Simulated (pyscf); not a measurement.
H₃C–NH₂ + CH₃• → H₃C–NH–CH₃ + H•, a substitution at N (doublet surface; H–N broken, C–N formed). Structures and frequencies: ωB97X-D3(BJ)/def2-SVP in PySCF. MP2 and CC: frozen core, UHF for open shells. ΔMP2 is the change of the MP2 total energy from the triple- to the quadruple-zeta basis. Energies in kJ/mol from the separated reactants.

AM1 to PM7: differences of heats of formation from MOPAC, which are fitted to 298 K values and so differ in kind from electronic energies by zero-point and thermal terms. Open shells are spin-unrestricted. 

### Question
In single points PM3 puts the saddle at 107.5 kJ/mol and the reaction energy at +88.8 kJ/mol. Should these be trusted to within a few kcal/mol? Compare with CCSD(T)/def2-TZVPP + ΔMP2(QZVPP).

### Answer
CCSD(T)/def2-TZVPP + ΔMP2(QZVPP) gives ΔE‡ = 170.9 kJ/mol and ΔE = +83.1 kJ/mol. PM3 lies 63.4 kJ/mol under it in the barrier and 5.7 kJ/mol over it in the reaction energy, so on this step it does not hold to within 12.6 kJ/mol. CCSD(T)/def2-TZVPP + ΔMP2(QZVPP) has limits of its own. The same reactants have a lower exit, to H₃C–NH• + CH₄ (barrier +49.6 kJ/mol at ωB97M-D3(BJ)/def2-TZVP, against +175.1 kJ/mol here). H₃C–NH–CH₃ lies 32.8 kJ/mol over its isomer H₃C–CH₂–NH₂ (electronic energy, ωB97M-D3(BJ)/def2-TZVP). This is the saddle that the search found; another between the same sides may lie lower. The angle at the attacked N is 141°. The CCSD(T) − MP2 part came from the unnamed code, without density fitting, on the same reference.
